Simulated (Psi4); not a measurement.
H2Al, doublet, geometry from GFN2-xTB (such geometries of metal compounds can be far from the true shape) (the spin is typed, not shown lowest). Base run: Psi4 1.11 with BLYP/6-311G**.

Input for Psi4:
```
memory 2 GB

molecule {
0 2
  Al    0.09151166    0.02167577    0.06206642
  H    -0.32072277   -1.44610830   -0.35174611
  H    -0.86892878    1.16432324   -0.45511737
}

set basis 6-311g**
set reference uks

energy('blyp')
print_variables()
```

Each row names what was changed in the base input (with any setting that the change needs).

| change | ΔE vs base (eV) | point group used | SCF cycles |
|---|---|---|---|
| base | 0.00 | cs | 7 |
| jitter_ang = 0.002 | 0.00 | cs | 7 |
| molecule keys = no_reorient | 0.00 | c1 | 7 |
| molecule keys = symmetry c1 | 0.00 | c1 | 7 |
| molecule keys = symmetry c1, no_reorient, no_com | 0.00 | c1 | 7 |

Open shells are given as the SCF converged; they aren't shown to be the lowest states, and a large step between rows can be another state.
